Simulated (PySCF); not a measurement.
Gas-phase reaction: 4 GaH3 + 3 C4H6 (butadiene) → 4 GaH(CH3)2 + C4H2

Energies from PySCF, thermal terms from the rigid-rotor harmonic-oscillator model, ideal gas at 1 bar. † marks an energy on the PBE0/def2-TZVP geometry and frequencies; other levels use their own. MP2 freezes the core. 6-31G* has spherical d functions here. All species are closed-shell singlets. B3LYP is the form with VWN-RPA correlation. Ga: all electrons, no relativistic terms. Methyl groups turn as free rotors in GaH(CH3)2. GaH3, GaH(CH3)2: computed as isolated molecules; such fragments, hydroxides, amides, oligomers or adducts are transient or little studied in the gas. MP2 isn't extrapolated to the basis-set limit; its ΔH°(298 K) is -303.0 kJ in def2-SVP and -379.1 kJ in def2-TZVPP. The harmonic model lacks anharmonicity and excited electronic states, which grow with temperature; levels with a mode under 35 cm⁻¹ are left out. Internal rotation in C4H6 (butadiene) is treated as a harmonic vibration of one conformer, which makes the entropy rough.

| level | ΔE electronic, kJ | ΔH°(298 K), kJ | ΔS°(298 K), J/K | ΔG°(600 K), kJ |
|---|---|---|---|---|
| B3LYP/6-31G* | -285 | -237 | -181 | -130 |
| M06-2X/def2-TZVP† | -387 | -347 | -178 | -242 |
| MP2/def2-SVP† | -343 | -303 | -178 | -199 |
| MP2/def2-TZVPP† | -419 | -379 | -178 | -275 |
| PBE0/def2-TZVP | -336 | -296 | -178 | -191 |
| ωB97X-V/def2-TZVP† | -333 | -293 | -178 | -189 |
ΔH° is lowest at MP2/def2-TZVPP† and highest at B3LYP/6-31G*. No reference value is set beside these.
